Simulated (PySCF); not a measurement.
Gas-phase reaction: 2 SiCl3F + 2 F = 2 SiF2 + 3 Cl2

Computed with PySCF (xtb for GFN2) and rigid-rotor harmonic-oscillator thermochemistry at 1 bar. † marks an energy on the PBE0/def2-TZVP geometry and frequencies; other levels use their own. Open shells (unrestricted): F (multiplicity 2); the rest are closed-shell singlets. GFN2 has no spin-polarisation term. Spin-orbit splitting is ignored; it lowers the true energy and changes the entropy of F.

GFN2-xTB gives ΔH°(298 K) = 91 kJ.

Question: What do ωB97X-V/def2-TZVP†, PBE0/def2-QZVP†, M06-2X/def2-TZVP† give?

Answer: ωB97X-V/def2-TZVP†: 407 kJ; PBE0/def2-QZVP†: 383 kJ; M06-2X/def2-TZVP†: 377 kJ. For scale, ΔH°(298 K) is 91 kJ at this level, 369 kJ at ωB97M-V/def2-TZVP†, and runs from 91 to 698 kJ over the 20 levels computed († marks an energy on the PBE0/def2-TZVP geometry).
